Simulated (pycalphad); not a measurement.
All values are pycalphad results on the COST 507 light-alloy database (1999) (1 atm), not direct measurements. These are 1990s assessments: newer ones move some temperatures and phases. Diffusion is slow at the low end, where real alloys seldom reach equilibrium.

Molar enthalpy of Mg-42.6Li (at.%) in equilibrium (SER reference):

```json
[
 {"T (°C)": "877", "H (kJ/mol)": "27.70", "phases": "liquid"},
 {"T (°C)": "837", "H (kJ/mol)": "26.42", "phases": "liquid"},
 {"T (°C)": "797", "H (kJ/mol)": "25.14", "phases": "liquid"},
 {"T (°C)": "757", "H (kJ/mol)": "23.86", "phases": "liquid"},
 {"T (°C)": "717", "H (kJ/mol)": "22.59", "phases": "liquid"},
 {"T (°C)": "677", "H (kJ/mol)": "21.31", "phases": "liquid"},
 {"T (°C)": "637", "H (kJ/mol)": "20.03", "phases": "liquid"},
 {"T (°C)": "597", "H (kJ/mol)": "18.77", "phases": "liquid"},
 {"T (°C)": "577", "H (kJ/mol)": "18.15", "phases": "liquid"},
 {"T (°C)": "557", "H (kJ/mol)": "14.44", "phases": "bcc + liquid"},
 {"T (°C)": "537", "H (kJ/mol)": "11.60", "phases": "bcc"},
 {"T (°C)": "517", "H (kJ/mol)": "11.01", "phases": "bcc"},
 {"T (°C)": "477", "H (kJ/mol)": "9.82", "phases": "bcc"},
 {"T (°C)": "437", "H (kJ/mol)": "8.64", "phases": "bcc"},
 {"T (°C)": "397", "H (kJ/mol)": "7.47", "phases": "bcc"},
 {"T (°C)": "357", "H (kJ/mol)": "6.31", "phases": "bcc"},
 {"T (°C)": "317", "H (kJ/mol)": "5.16", "phases": "bcc"},
 {"T (°C)": "277", "H (kJ/mol)": "4.01", "phases": "bcc"},
 {"T (°C)": "237", "H (kJ/mol)": "2.87", "phases": "bcc"},
 {"T (°C)": "197", "H (kJ/mol)": "1.74", "phases": "bcc"},
 {"T (°C)": "157", "H (kJ/mol)": "0.62", "phases": "bcc"},
 {"T (°C)": "117", "H (kJ/mol)": "-0.46", "phases": "bcc"},
 {"T (°C)": "77", "H (kJ/mol)": "-1.50", "phases": "bcc"}
]
```

Cooling from 577 °C to 537 °C, across the freezing range, releases 6.5 kJ/mol, or 387 J/g. The slope is 31 J/(mol K) in the liquid and 30 J/(mol K) just below the solidus, where it includes any heat of precipitation. Liquidus 570 °C, solidus 540 °C. Changes were sought between steps of 20 K, so a narrower field can be missed.
